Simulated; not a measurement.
A geometry optimisation was started from the structure below. [Br3Si]+ (intended: bonds Br1–Si2, Si2–Br3, Si2–Br4), every atom displaced at random, sigma 0.30 A.

```xyz
4

Br     2.0126    -0.7771     0.3307
Si     0.0636     0.0206    -0.3260
Br    -1.4976    -1.7675     0.2180
Br    -0.5786     2.5241    -0.2228
```
Charge +1, spin multiplicity 1.

Calculation: B3LYP (VWN5)/def2-TZVP, restricted as run.

After 5 energy evaluations the energy has fallen by 47.0 kcal/mol and the intended bonds are there. The end point (D3h): minimum.

Final geometry:
```xyz
4

Br     2.0378    -0.5781     0.2111
Si    -0.0001     0.0001    -0.0001
Br    -1.5363    -1.4720     0.0686
Br    -0.5014     2.0500    -0.2797
```

Bonds are judged by distance (1.2 times the sum of covalent radii, 1.32 for bridging hydrogen, 1.5 where pieces are held stiffly; atoms across a flat four-ring of two O, N, S or halogen bridges, and doubly bridged s-block atoms, are not joined).
